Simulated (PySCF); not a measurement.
BrH3O3Si. Atoms are numbered in the order given.

```xyz
8

O      0.1922    -2.0155    -0.5683
Si    -0.5260    -0.6723     0.0790
O     -0.8466    -0.9364     1.6811
O     -1.9411    -0.3651    -0.7226
Br     0.8588     1.0972    -0.1292
H      0.5158    -1.9145    -1.4805
H     -0.0640    -1.0089     2.2549
H     -2.3815     0.4689    -0.4828
```

Geometry: PBE-D3(BJ)/def2-SVP. One conformer was computed; it need not be the lowest.

All values below come from SMD-ωB97X/def2-SVP in PySCF.

Solvation free energies are E(SMD) − E(gas) at the gas-phase geometry, for 1 M in both phases. Bromine has the revised SMD18 radius of 2.60 Å. In vacuum the dipole moment is 0.88 D.

| solvent | ΔG(solv) (kcal/mol) | its non-electrostatic (CDS) part | dipole (D) |
|---|---|---|---|
| water | [?] | [?] | [?] |
| cyclohexanone | -9.2 | -3.3 | 0.93 |
| toluene | -6.4 | -3.5 | 0.89 |

Task: Complete the blanks. (The exact figures need the calculation; the answer reports its results.)

Result: 
- water, ΔG(solv) (kcal/mol): -13.2
- water, its non-electrostatic (CDS) part: 1.5
- water, dipole (D): 1.22
